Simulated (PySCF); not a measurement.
Gas-phase reaction: CH3CHO (ethanal) + C2H4 = CH3OH + C3H4 (allene)

Method: PySCF energies plus ideal-gas RRHO corrections (1 bar). Table values come from the NASA 1993 polynomials. † marks an energy on the PBE0/def2-TZVP geometry and frequencies; other levels use their own. CCSD(T) freezes the core. 6-31G* has spherical d functions here. All species are closed-shell singlets. CCSD(T) isn't extrapolated to the basis-set limit.

| level | ΔH°(298 K), kJ |
|---|---|
| table | 103.7 |
| BLYP/def2-TZVP† | … |
| CCSD(T)/def2-SVP† | 124.5 |
| CCSD(T)/def2-TZVPP† | 104.5 |
| HF/6-31G* | … |
| M06-2X/def2-TZVP† | … |

Q: Fill in the missing entries.

A: 
- BLYP/def2-TZVP†, ΔH°(298 K), kJ: 100.0
- HF/6-31G*, ΔH°(298 K), kJ: 135.6
- M06-2X/def2-TZVP†, ΔH°(298 K), kJ: 93.3
